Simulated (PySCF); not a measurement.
Gas-phase reaction: 3 NbCl₅ + O₃ ⇌ 3 NbOCl₃ + 6 Cl

Computed with PySCF (xtb for GFN2) and rigid-rotor harmonic-oscillator thermochemistry at 1 bar. † marks an energy on the PBE0/def2-TZVP geometry and frequencies; other levels use their own. Open shells (unrestricted): Cl (multiplicity 2, electronic degeneracy 6); the rest are closed-shell singlets. GFN2 has no spin-polarisation term. Spin-orbit splitting is ignored; it lowers the true energy and changes the entropy of Cl. B3LYP is the form with VWN-RPA correlation. Nb: scalar-relativistic def2 core potential, no spin-orbit coupling. The harmonic model lacks anharmonicity and excited electronic states, which grow with temperature; levels with a mode under 35 cm⁻¹ are left out. Strong static correlation: O₃. Soft modes under 120 cm⁻¹ make the harmonic entropy rough for NbCl₅, NbOCl₃.

ΔH° and ΔS° at 298 K: B3LYP/def2-TZVP† 371 kJ, 635 J/K; BLYP/def2-TZVP† 432 kJ, 635 J/K; GFN2-xTB 1020 kJ, 610 J/K; HF/def2-TZVP† -255 kJ, 635 J/K.

### Question
With the heat capacities included, give log10 K (1 bar) at 800, 1000, 1200, 1800, 2000 K from B3LYP/def2-TZVP†, BLYP/def2-TZVP†, GFN2-xTB, HF/def2-TZVP†.

### Answer
| T (K) | B3LYP/def2-TZVP† | BLYP/def2-TZVP† | GFN2-xTB | HF/def2-TZVP† |
|---|---|---|---|---|
| 800 | 8.9 | 4.9 | -34.8 | 49.8 |
| 1000 | 13.7 | 10.5 | -21.5 | 46.4 |
| 1200 | 16.9 | 14.2 | -12.6 | 44.2 |
| 1800 | 22.2 | 20.4 | 2.1 | 40.4 |
| 2000 | 23.2 | 21.7 | 5.0 | 39.6 |
